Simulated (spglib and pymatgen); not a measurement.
Space group Pnma (No. 62); a = 13.5555 Å, b = 7.9293 Å, c = 6.5737 Å, α = 90.00°, β = 90.00°, γ = 90.00°

```csv
atom,site,symmetry,x,y,z
Mn,4a,-1,0.0000,0.0000,0.0000
Mn,4c,.m.,0.2681,0.2500,0.0004
Sn,4c,.m.,0.0885,0.2500,0.4228
Se,8d,1,0.1697,0.5009,0.2363
Se,4c,.m.,0.0924,0.2500,0.8157
Se,4c,.m.,0.4188,0.2500,0.2588
```

Q: List the strongest reflections for Fe Kα radiation (λ = 1.93735 Å).

A: Simulated powder pattern, Fe Kα, λ = 1.93735 Å (kinematic, ideal powder, no thermal factors, no anomalous dispersion; the 30 strongest lines at most, above 1 %, up to 2θ = 90°):

```csv
2θ (°),d (Å),I/Imax (%),hkl
21.67,5.152,38,(210)
22.07,5.061,14,(011)
28.28,3.965,15,(020)
30.16,3.724,8.1,(301)
32.89,3.422,14,(220)
33.22,3.389,11,(400)
33.40,3.371,47,(311)
34.21,3.293,43,(121)
36.22,3.116,13,(410)
37.22,3.035,100,(221)
37.52,3.012,51,(401)
38.17,2.963,30,(112)
42.75,2.658,20,(302)
45.84,2.487,15,(122)
48.24,2.371,52,(222)
48.48,2.359,21,(402)
50.73,2.261,10,(412)
52.05,2.208,21,(322)
53.41,2.155,13,(331)
56.81,2.036,9.7,(132)
57.24,2.022,12,(512)
58.50,1.982,43,(040)
59.14,1.963,77,(620)
60.83,1.913,8.2,(313)
61.34,1.899,8.1,(123)
63.33,1.845,49,(223)
63.53,1.840,23,(403)
71.60,1.656,16,(441)
75.12,1.589,7.8,(342)
79.32,1.518,10,(442)
```

Coordinates from mp-1193446 of the Materials Project (computed, not measured). By spglib and pymatgen, symprec 0.01 Å.
